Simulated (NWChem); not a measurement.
Molecule: C$_{3}$H$_{7}$FSi; SMILES C(/[SiH2]F)=C\C

```xyz
12

C      0.2849    -2.9144    -0.0177
C     -0.0843    -1.4935    -0.3299
C      0.0315    -0.4461     0.5042
Si    -0.4946     1.2589     0.0081
F      0.7793     2.2544    -0.1189
H      0.6756    -3.0184     0.9995
H      1.0449    -3.2817    -0.7206
H     -0.5847    -3.5768    -0.1250
H     -0.4812    -1.3273    -1.3341
H      0.4333    -0.6292     1.5035
H     -1.4084     1.8644     1.0132
H     -1.1622     1.1789    -1.3187
```
Atoms are numbered in this order, from 1.

Results from NWChem. Pople sets run with spherical d functions. All runs use the structure optimised with B3LYP/6-31G* (spherical d). Level BLYP/6-31G*: energy and gradient; each run changes one setting, and changes count from the defaults (medium grid, exact Coulomb integrals, symmetry on).

### Question
Which setting moves the energy most, and by about how much (symmetry off; tight SCF thresholds and tolerances; defaults; coarse grid; Coulomb fitting, Ahlrichs set)?

### Answer
Coulomb fitting, Ahlrichs set, by about 500 μHa.
```csv
setting,size of the energy change (μHa),largest change of a gradient component (μHa/bohr),"time, defaults = 1 (rough)"
defaults,< 10,< 30,about 1
tight SCF thresholds and tolerances,< 10,< 30,about 1
coarse grid,60,500,about 1
symmetry off,< 10,other frame,about 1
"Coulomb fitting, Ahlrichs set",500,40,0.4
```
